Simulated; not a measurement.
An input for the program (AlN (P6_3mc)):

```yaml
crystal:
  lattice:
    - [3.113, 0.0, 0.0]
    - [-1.5565, 2.695937082, 0.0]
    - [0.0, 0.0, 4.981]
  atoms:
    - { symbol: Al, position: [0.3333333333, 0.6666666667, 0.0] }
    - { symbol: Al, position: [0.6666666667, 0.3333333333, 0.5] }
    - { symbol: "N", position: [0.3333333333, 0.6666666667, 0.38] }
    - { symbol: "N", position: [0.6666666667, 0.3333333333, 0.88] }
kpoints:
  mp_grid: { grid: [9, 9, 4] }
hamiltonian:
  xc: pbe
  pseudopotentials: { kind: paw, paw: { folder: soft_1 } }
scf:
  occupations: { method: fixed }
gw:
  n_empty_bands: 174
  ecut_chi: 150.0
  qp_bands: [v2, c2]
  qp_kpoints: band_edges
  screening: { model: contour_deformation }
```

The database entry behind the starting cell differs from later determinations by our own check (inner coordinate u about 0.002 short), so it need not match the best structure at ambient conditions.

```sh
dft run input.yaml --threads 3 --pin off --max-ram 92160MiB --backend cuda --events-out ev --progress --plain --runs-dir out --devices 1 --max-vram 13GiB
```

Q: Estimate wall time and host memory on 1 × NVIDIA H100 80GB HBM3 (shared by 6 runs) with 3 threads of AMD EPYC 7R13 (Zen 3), shared host.

It took 32 s; on shared hardware allow 16 s to 64 s. Peak host memory was 1.3 GiB. The sizes that set the cost: 809 plane waves a state, 36 irreducible k points, 182 bands summed, 159 plane waves in the screening and 7 SCF cycles.

The screening grows as filled bands × empty bands × pairs of k points, times the square of the screening basis for the matrix.

[Paths, hosts, dates, memory and timing lines, banners, echoed tables and standing remarks are left out of the program output.]

[Logs are printed without paths, hosts, clocks, repeated set-up lines and the standing remarks that a program may print on its own settings, such as how far it seeks lower states.]

[Runs of the session that timed out or met a known fault of the program may be left out.]

[Cells called generated may have been cut or substituted from an entry of the Crystallography Open Database or the Materials Project.]

[Hosts, paths, dates, database ids (printed as entryN), source tags and the programs' standing remarks are cut or masked in the printed files.]
